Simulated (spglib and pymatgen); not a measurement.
## LuTlTe$_{2}$ in R-3m

```cif
data_Lu3Te6Tl3
_chemical_formula_sum 'Lu3 Tl3 Te6'
_space_group_name_H-M_alt 'R-3m :H'
_space_group_IT_number 166
_space_group_name_Hall '-R 3 2"'
_cell_length_a 4.37499
_cell_length_b 4.37499
_cell_length_c 24.39810
_cell_angle_alpha 90.000
_cell_angle_beta 90.000
_cell_angle_gamma 120.000
loop_
_atom_site_label
_atom_site_type_symbol
_atom_site_symmetry_multiplicity
_atom_site_Wyckoff_symbol
_atom_site_fract_x
_atom_site_fract_y
_atom_site_fract_z
_atom_site_occupancy
Lu1 Lu 3 b 0.00000 0.00000 0.50000 1
Tl1 Tl 3 a 0.00000 0.00000 0.00000 1
Te1 Te 6 c 0.00000 0.00000 0.23600 1
```

Question: Do the factor-group analysis of the Γ-point phonons.

Answer: Point group -3m, 4 atoms in the primitive cell, 12 modes. Γ = A1g + Eg + 3A2u + 3Eu. Acoustic: A2u + Eu. IR active: 2A2u + 2Eu. Raman active: A1g + Eg. Silent: none. (Labels as in phonopy's character tables, standard setting.)

Question: State what symmetry allows for the dielectric, piezoelectric and elastic tensors.

Answer: 
- Point group: -3m
- Centre of inversion: yes
- Chiral (Sohncke) group: no
- Spontaneous polarisation: forbidden
- Dielectric tensor: 2 independent; non-zero ε11, ε22, ε33
- Piezoelectric tensor: all zero
- Elastic tensor: 6 independent; non-zero C11, C12, C13, C14, C22, C23, C24, C33, C44, C55, C56, C66

(Cartesian frame: a along x, b in the xy plane; Voigt indices.)

Coordinates from mp-1017508 of the Materials Project (computed, not measured). Worked out with spglib and pymatgen to 0.01 Å.
